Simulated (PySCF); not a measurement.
Gas-phase reaction: 2 AlOH ⇌ Al2O2 + H2

Computed with PySCF and rigid-rotor harmonic-oscillator thermochemistry at 1 bar. 'Table' is the NASA 1993 thermochemical table (part measured, part estimated). After a fit of one offset per element over all species, the range-separated, M06-2X, PBE0/def2-QZVP and CCSD(T)/def2-TZVPP enthalpies, where run, lie to one side of the table for Al2O2 (+36 kJ/mol): a fault of the table's entry, another state or a shared error of the levels is possible; this was not checked at source. † marks an energy on the PBE0/def2-TZVP geometry and frequencies; other levels use their own. MP2 and CCSD(T) freeze the core. All species are closed-shell singlets. B3LYP is the form with VWN-RPA correlation. MP2 isn't extrapolated to the basis-set limit. CCSD(T) isn't extrapolated to the basis-set limit. Strong static correlation: Al2O2. The table's entry may be an old estimate for AlOH, Al2O2 (not checked at source). Warning, large T1 diagnostic: Al2O2 (CCSD(T)/def2-SVP†).

```csv
level,"ΔH°(298 K), kJ"
table,-34.7
B3LYP/def2-TZVP†,[?]
CCSD(T)/def2-SVP†,0.2
M06-2X/def2-TZVP†,26.0
MP2/def2-SVP†,-20.6
MP2/def2-TZVPP†,-45.8
PBE0/def2-SVP†,32.0
PBE0/def2-TZVP,[?]
r2SCAN/def2-TZVP†,[?]
ωB97X-V/def2-TZVP†,[?]
```

### Question
Complete the blanks.

### Answer

- B3LYP/def2-TZVP†, ΔH°(298 K), kJ: 6.3
- PBE0/def2-TZVP, ΔH°(298 K), kJ: 8.4
- r2SCAN/def2-TZVP†, ΔH°(298 K), kJ: -45.4
- ωB97X-V/def2-TZVP†, ΔH°(298 K), kJ: 45.0
